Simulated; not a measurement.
Convergence test for Tc3Sb (P1, 4 atoms in the cell)

```xyz
4
Lattice="0.0000 3.4434 3.4434 3.4434 0.0000 3.4434 3.4434 3.4434 0.0000" Properties=species:S:1:pos:R:3 pbc="T T T"
Sb     0.0151    -0.0001     0.0153
Tc     3.4174     3.4424     3.4335
Tc     1.7044     1.7167     1.7281
Tc     5.1933     5.1711     5.1533
```

Computed with PBEsol, harder PAW files (source: dft) made with PBE (plane waves).

The starting cell was generated: these elements placed on a structure prototype, without a prior relaxation; it need not be a known phase or ordering of this composition. Its atoms were displaced at random. Spin polarisation is off. In the base run, with a pressure of about -36 GPa the cell is away from its equilibrium volume at this level. The program's pressure includes its estimate of the finite-basis (Pulay) stress.

Held fixed: kpoints.mp_grid.grid = 6 6 6; hamiltonian.xc = pbesol; hamiltonian.pseudopotentials = {kind: paw, source: dft}; scf.occupations.method = gaussian; scf.occupations.width = 0.272 eV.

ΔF is the free energy per atom less that of the last row (1000 eV).

The first pressure column holds the program's estimate of the finite-basis (Pulay) stress, which hides part of the cutoff error; the other is without it.

```tsv
basis.ecutwfc	ΔF (meV/atom)	pressure (GPa)	largest force (eV/Å)	pressure at a fixed set of plane waves (GPa)	plane waves	iterations
200 eV	29134.7	-21.69	0.734	-940.79	531	9
250 eV	6567.7	-42.94	0.277	-297.22	725	8
300 eV	1420.6	-36.39	0.142	-108.00	941	7
350 eV	254.9	-36.30	0.084	-53.23	1243	8
400 eV	___	-36.40	0.099	-39.52	1459	7
450 eV	___	-36.32	0.096	-36.73	1807	7
500 eV	0.88	-36.31	0.096	-36.33	2085	7
575 eV	0.76	-36.31	0.096	-36.31	2637	7
650 eV	0.71	-36.31	0.096	-36.31	3119	7
750 eV	0.50	-36.31	0.096	-36.32	3839	7
875 eV	0.15	-36.31	0.096	-36.32	4813	7
1000 eV	0.00	-36.31	0.096	-36.32	5961	7
```

**Question.** What belongs in the gaps?

**Answer.** 
- 400 eV, ΔF (meV/atom): 35.4
- 450 eV, ΔF (meV/atom): 3.8

Keys are those of the program.
